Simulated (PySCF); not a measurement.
Gas-phase reaction: 2 AlH(CH3)2 + AlH + CH3C(CH3)2CH3 = 3 Al(CH3)3

Method: PySCF energies plus ideal-gas RRHO corrections (1 bar). † marks an energy on the PBE0/def2-TZVP geometry and frequencies; other levels use their own. MP2 freezes the core. 6-31G* has spherical d functions here. All species are closed-shell singlets. B3LYP is the form with VWN-RPA correlation. AlH(CH3)2: computed as isolated molecules; such fragments, hydroxides, amides, oligomers or adducts are transient or little studied in the gas. MP2 isn't extrapolated to the basis-set limit.

```json
[
 {"level": "B3LYP/6-31G*", "ΔH°(298 K), kJ": "-227"},
 {"level": "B3LYP/def2-TZVP†", "ΔH°(298 K), kJ": "___"},
 {"level": "BLYP/def2-TZVP†", "ΔH°(298 K), kJ": "-272"},
 {"level": "M06-2X/def2-TZVP†", "ΔH°(298 K), kJ": "___"},
 {"level": "MP2/def2-TZVPP†", "ΔH°(298 K), kJ": "-276"},
 {"level": "PBE/def2-TZVP†", "ΔH°(298 K), kJ": "-282"},
 {"level": "PBE0/def2-TZVP", "ΔH°(298 K), kJ": "-279"},
 {"level": "r2SCAN/def2-TZVP†", "ΔH°(298 K), kJ": "___"},
 {"level": "LDA/def2-TZVP†", "ΔH°(298 K), kJ": "-278"},
 {"level": "ωB97X-V/def2-TZVP†", "ΔH°(298 K), kJ": "___"}
]
```

### Question
Some entries are withheld; supply them.

### Answer

- B3LYP/def2-TZVP†, ΔH°(298 K), kJ: -272
- M06-2X/def2-TZVP†, ΔH°(298 K), kJ: -288
- r2SCAN/def2-TZVP†, ΔH°(298 K), kJ: -305
- ωB97X-V/def2-TZVP†, ΔH°(298 K), kJ: -269
